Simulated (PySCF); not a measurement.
Gas-phase reaction: GeI4 + 2 F2 → GeF4 + 2 I2

Energies from PySCF, thermal terms from the rigid-rotor harmonic-oscillator model, ideal gas at 1 bar. † marks an energy on the PBE0/def2-TZVP geometry and frequencies. MP2 and CCSD(T) freeze the core. All species are closed-shell singlets. B3LYP is the form with VWN-RPA correlation. I: scalar-relativistic def2 core potential, no spin-orbit coupling. Ge: all electrons, no relativistic terms. MP2 isn't extrapolated to the basis-set limit. CCSD(T) isn't extrapolated to the basis-set limit.

```json
[
 {"level": "B3LYP/def2-TZVP†", "ΔH°(298 K), kJ": "?"},
 {"level": "CCSD(T)/def2-SVP†", "ΔH°(298 K), kJ": "?"},
 {"level": "HF/def2-TZVP†", "ΔH°(298 K), kJ": "?"},
 {"level": "MP2/def2-TZVPP†", "ΔH°(298 K), kJ": "?"},
 {"level": "PBE0/def2-QZVP†", "ΔH°(298 K), kJ": "-988"},
 {"level": "PBE0/def2-SVP†", "ΔH°(298 K), kJ": "-930"},
 {"level": "r2SCAN/def2-TZVP†", "ΔH°(298 K), kJ": "-975"},
 {"level": "LDA/def2-TZVP†", "ΔH°(298 K), kJ": "-948"},
 {"level": "ωB97X-V/def2-TZVP†", "ΔH°(298 K), kJ": "-986"}
]
```

Question: Complete the blanks.

Answer: 
- B3LYP/def2-TZVP†, ΔH°(298 K), kJ: -997
- CCSD(T)/def2-SVP†, ΔH°(298 K), kJ: -954
- HF/def2-TZVP†, ΔH°(298 K), kJ: -1126
- MP2/def2-TZVPP†, ΔH°(298 K), kJ: -1006
